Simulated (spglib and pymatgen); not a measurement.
## LiMnF₄: a form to analyse

Space group C2/m (No. 12); a = 6.5632 Å, b = 6.2410 Å, c = 3.1188 Å, α = γ = 90.00°, β = 93.26°

| atom | site | symmetry | x | y | z |
|---|---|---|---|---|---|
| Li | 2b | 2/m | 0.0000 | 0.5000 | 0.0000 |
| Mn | 2c | 2/m | 0.5000 | 0.5000 | 0.5000 |
| F | 4h | 2 | 0.5000 | 0.2069 | 0.5000 |
| F | 4i | m | 0.3045 | 0.5000 | 0.0334 |

Which reflections appear in the electron diffraction pattern down [001]?

one of each Friedel pair, out to 0.78 1/Å (kinematic intensities, thin crystal, no double diffraction; above 0.5 % of the strongest):

```csv
hkl,g (1/Å),d (Å),I (%)
110,0.221,4.519,40
1 -1 0,0.221,4.519,40
200,0.305,3.276,100
020,0.320,3.120,85
130,0.504,1.983,62
1 -3 0,0.504,1.983,62
400,0.610,1.638,70
040,0.641,1.560,78
330,0.664,1.506,6.6
3 -3 0,0.664,1.506,6.6
420,0.689,1.450,3.8
4 -2 0,0.689,1.450,3.8
240,0.710,1.409,8.3
2 -4 0,0.710,1.409,8.3
510,0.780,1.283,19
5 -1 0,0.780,1.283,19
```

Structure: Materials Project mp-776117, relaxed with DFT. Analysis: spglib and pymatgen, 0.01 Å.
